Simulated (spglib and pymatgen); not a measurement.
```
Cu2AgO4
1.0
    3.61706     0.00000     0.00000
    0.59638     4.57383     0.00000
    0.30352     0.67302     5.19431
Cu Ag O
2 1 4
Direct
  0.00000   0.50000   0.50000
  0.50000   0.00000   0.50000
  0.00000   0.00000   0.00000
  0.30667   0.25095   0.72847
  0.69333   0.74905   0.27153
  0.82931   0.77824   0.71855
  0.17069   0.22176   0.28145
```

### Question
Give the reciprocal lattice vectors (with 2π) and the volume of the Brillouin zone.

### Answer
rows in 1/Å:
```
 1.7371  -0.2265  -0.0722
 0.0000   1.3737  -0.1780
 0.0000   0.0000   1.2096
```

Zone volume 2.887 Å⁻³.

### Question
How many irreducible k-points remain of a Γ-centred 12×10×10 mesh, with time reversal?

### Answer
604 of 1200.

The structure is the DFT-relaxed one (GGA, GGA+U or r2SCAN) of Materials Project entry mp-1225882. By spglib and pymatgen, symprec 0.01 Å.
